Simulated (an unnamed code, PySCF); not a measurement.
Spin states of H2Ti (SMILES [TiH2]), each relaxed with B3LYP-D3(BJ)/def2-TZVP.
State 1 (charge 0, multiplicity 3):
```xyz
3

Ti     0.3106     0.0893     0.4383
H      0.0658    -1.5374    -0.1783
H     -0.4096     1.4955    -0.3304
```
State 2 (charge 0, multiplicity 1):
```xyz
3

Ti     0.34937     0.09800     0.49391
H      0.02735    -1.42141    -0.21249
H     -0.40989     1.37079    -0.35185
```

Singlets are restricted, other states unrestricted; no spin–orbit coupling, no relativity up to Kr; see below for the cores. The largest T1 diagnostic is 0.116.

The values were computed with the unnamed code (Gaussian basis) for Hartree–Fock, density functionals and correlated methods; PySCF for the dispersion terms. Values without a source in brackets are computed.

### Question
One of these levels gives 140.6 kJ/mol for the energy of the multiplicity-1 state less that of the multiplicity-3 state. Which one is it?
A. B97M-V/def2-TZVPP
B. PBE/def2-TZVPP
C. r2SCAN-D3(BJ)/def2-TZVPP
D. BLYP/def2-TZVPP

### Answer
C, r2SCAN-D3(BJ)/def2-TZVPP. The others give 109.6 (PBE/def2-TZVPP), 98.6 (BLYP/def2-TZVPP), 125.5 (B97M-V/def2-TZVPP)

The unnamed code is a first-principles code.
